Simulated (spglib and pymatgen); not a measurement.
The cell below is in an arbitrary setting: basis, origin, orientation and order of atoms are not standard.

```
LuPO4
1.0
    3.36712     3.36712    -2.95688
   -3.36712     3.36712    -2.95688
    3.36712     3.36712     2.95688
Lu O P
2 8 2
Direct
  0.78441   0.52731   0.60215
  0.53441   0.02731   0.35215
  0.44750   0.70480   0.11655
  0.87132   0.20480   0.19273
  0.87132   0.84982   0.83775
  0.02001   0.20480   0.68906
  0.29881   0.34982   0.26524
  0.94383   0.70480   0.26524
  0.37499   0.84982   0.68906
  0.44750   0.34982   0.76157
  0.28441   0.52731   0.10215
  0.03441   0.02731   0.85215
```

Problem. Find the space group, the conventional cell and the occupied Wyckoff positions.

Solution. Tetragonal, point group 4/mmm, Pearson symbol tI24; the primitive cell holds 12 atoms. Sites, in one of the equivalent choices of origin:

Space group I4₁/amd, origin choice 1 (No. 141); a = 6.734 Å, b = 6.734 Å, c = 5.914 Å, α = 90.00°, β = 90.00°, γ = 90.00°

| atom | site | symmetry | x | y | z |
|---|---|---|---|---|---|
| Lu | 4a | -4m2 | 0.0000 | 0.0000 | 0.0000 |
| P | 4b | -4m2 | 0.0000 | 0.0000 | 0.5000 |
| O | 16h | .m. | 0.3225 | 0.0000 | 0.0869 |

Coordinates from mp-2940 of the Materials Project (computed, not measured). Worked out with spglib and pymatgen to 0.01 Å.
